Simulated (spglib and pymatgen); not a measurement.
Simulated powder pattern, Cu Kα1, λ = 1.54056 Å (kinematic, ideal powder, no thermal factors, no anomalous dispersion; the 14 strongest lines at most, above 1 %, up to 2θ = 90°):

| 2θ (°) | I/Imax (%) |
|---|---|
| 18.89 | 39 |
| 19.57 | 86 |
| 22.44 | 57 |
| 32.36 | 15 |
| 33.77 | 49 |
| 36.99 | 11 |
| 37.73 | 100 |
| 49.95 | 9.6 |
| 51.00 | 42 |
| 52.14 | 8.3 |
| 57.72 | 29 |
| 61.30 | 10.0 |
| 68.89 | 14 |
| 71.03 | 12 |

Problem. Pick the candidate that matches the pattern.
(A) Cr3PdN, Pm-3m (No. 221), a = b = c = 3.8399 Å, α = β = γ = 90.00°
(B) Cr2(CN2)3, R-3c, hexagonal axes (No. 167), a = b = 5.5286 Å, c = 28.1704 Å, α = β = 90.00°, γ = 120.00°
(C) Ba2CrN3, Cmce (No. 64), a = 5.8486 Å, b = 11.7000 Å, c = 12.9465 Å, α = β = γ = 90.00°
(D) Al7(CN)3, P6₃mc (No. 186), a = b = 3.2514 Å, c = 32.0793 Å, α = β = 90.00°, γ = 120.00°

Solution. B, Cr2(CN2)3, R-3c, hexagonal axes (No. 167), a = b = 5.5286 Å, c = 28.1704 Å, α = β = 90.00°, γ = 120.00°

Other candidates: Cr3PdN, DFT-relaxed, Materials Project mp-10373; Al7(CN)3, DFT-relaxed, Materials Project mp-569102; Ba2CrN3, DFT-relaxed, Materials Project mp-1029843.

Structure: Materials Project mp-1190798, relaxed with DFT. Analysis: spglib and pymatgen, 0.01 Å.
